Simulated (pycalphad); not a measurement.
## Effect of Al content in Li-Al

CALPHAD calculation (pycalphad, COST 507 light-alloy database (1999)), 1 atm. The database dates from 1999; later assessments differ in places, in temperatures and in the compounds included. Amounts are mole fractions of atoms.

One of these alloys has its liquidus at 508 °C, its solidus at 175 °C, and holds AL4LI9 0.70, bcc 0.30 at 77 °C. Which?
(A) Li-85.6Al (at.%)
(B) Li-21.4Al (at.%)
(C) Li-42.8Al (at.%)
(D) Li-32.1Al (at.%)
(E) Li-10.7Al (at.%)

B, Li-21.4Al (at.%). The others: Li-10.7Al (at.%), liquidus 365, solidus 175; Li-32.1Al (at.%), liquidus 628, solidus 334; Li-42.8Al (at.%), liquidus 692, solidus 520; Li-85.6Al (at.%), liquidus 643, solidus 605

Database names, with the compositions (at.%) that they take in these runs: AL4LI9: Li 69 Al 31.
